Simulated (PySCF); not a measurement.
PBE against CAM-B3LYP for organic and small non-metal molecules: HOMO–LUMO gap of the Kohn–Sham levels.

Values in eV, from PySCF. Where two bases are given, the first is that of PBE. CAM-B3LYP is a level with its own limits.

```csv
system,basis,PBE,CAM-B3LYP,PBE − CAM-B3LYP
[C]=C=[C] singlet,def2-TZVP,2.38,7.80,-5.42
methanethiol singlet,def2-TZVP,5.07,9.58,-4.51
tert-butanol singlet,def2-TZVP,6.08,10.76,-4.68
carbon tetrachloride singlet,def2-TZVP,4.97,10.14,-5.17
sulfuric acid singlet,def2-TZVP,7.00,11.95,-4.95
"2,2'-bipyridine singlet",def2-SVP,2.86,7.66,-4.79
benzothiadiazole singlet,def2-TZVP,3.04,6.87,-3.82
hexafluorobutadiene singlet,def2-TZVP,3.89,8.36,-4.47
II singlet,def2-TZVP,1.76,5.88,-4.12
C=Cc1ccccc1Cl singlet,def2-TZVP,3.59,7.58,-3.99
CBr singlet,def2-TZVP,5.66,10.40,-4.74
C#CCCC#C singlet,def2-TZVP,6.28,10.92,-4.64
C=CCBr singlet,def2-TZVP,4.78,9.42,-4.64
CSCC(C)(C)C singlet,def2-SVP,5.02,9.59,-4.57
C#CCCC(=O)O singlet,def2-TZVP,5.46,10.45,-4.99
CO/C=C\c1ccco1 singlet,def2-SVP,3.34,7.43,-4.08
O=Cc1ccc(-c2cccs2)cc1 singlet,def2-SVP,2.72,6.48,-3.75
```

Q: What do these rows say about the size and sign of the difference from CAM-B3LYP?

A: The mean difference from CAM-B3LYP is -4.55 eV (median -4.64) and the mean absolute one 4.55 eV (median 4.64); PBE lies above in 0 and below in 17 of 17 cases. It is closest for O=Cc1ccc(-c2cccs2)cc1 singlet (-3.75), benzothiadiazole singlet (-3.82), C=Cc1ccccc1Cl singlet (-3.99) and furthest off for [C]=C=[C] singlet (-5.42), carbon tetrachloride singlet (-5.17), C#CCCC(=O)O singlet (-4.99).
